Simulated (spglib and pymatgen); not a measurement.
```cif
data_Cl16Gd8S4
_chemical_formula_sum 'Gd8 S4 Cl16'
_space_group_name_H-M_alt 'C2/c'
_space_group_IT_number 15
_space_group_name_Hall '-C 2yc'
_cell_length_a 15.21049
_cell_length_b 6.37525
_cell_length_c 6.95366
_cell_angle_alpha 90.000
_cell_angle_beta 97.971
_cell_angle_gamma 90.000
loop_
_atom_site_label
_atom_site_type_symbol
_atom_site_symmetry_multiplicity
_atom_site_Wyckoff_symbol
_atom_site_fract_x
_atom_site_fract_y
_atom_site_fract_z
_atom_site_occupancy
Gd1 Gd 8 f 0.10744 0.20614 0.07782 1
S1 S 4 e 0.00000 0.06511 0.75000 1
Cl1 Cl 8 f 0.08944 0.39746 0.42332 1
Cl2 Cl 8 f 0.28051 0.41857 0.18068 1
```

Question: Describe the stacking of atomic layers parallel to (100) and the surface mesh of an ideal cut.

Answer: Surface mesh 6.375 Å × 6.954 Å, angle 90.0°, area 44.33 Å². The stacking repeats (up to a lateral shift) every 7.532 Å. Layers (atoms within 0.1 Å grouped), per mesh:

```json
[
 {"layer": "1", "height (Å)": "0.00", "atoms": "Gd2", "gap to next (Å)": "0.27"},
 {"layer": "2", "height (Å)": "0.27", "atoms": "Cl2", "gap to next (Å)": "1.35"},
 {"layer": "3", "height (Å)": "1.62", "atoms": "S2", "gap to next (Å)": "1.35"},
 {"layer": "4", "height (Å)": "2.97", "atoms": "Cl2", "gap to next (Å)": "0.27"},
 {"layer": "5", "height (Å)": "3.24", "atoms": "Gd2", "gap to next (Å)": "1.69"},
 {"layer": "6", "height (Å)": "4.92", "atoms": "Cl2", "gap to next (Å)": "0.92"},
 {"layer": "7", "height (Å)": "5.84", "atoms": "Cl2", "gap to next (Å)": "1.69"}
]
```

Structure: Materials Project mp-865182, relaxed with DFT. Worked out with spglib and pymatgen to 0.01 Å.
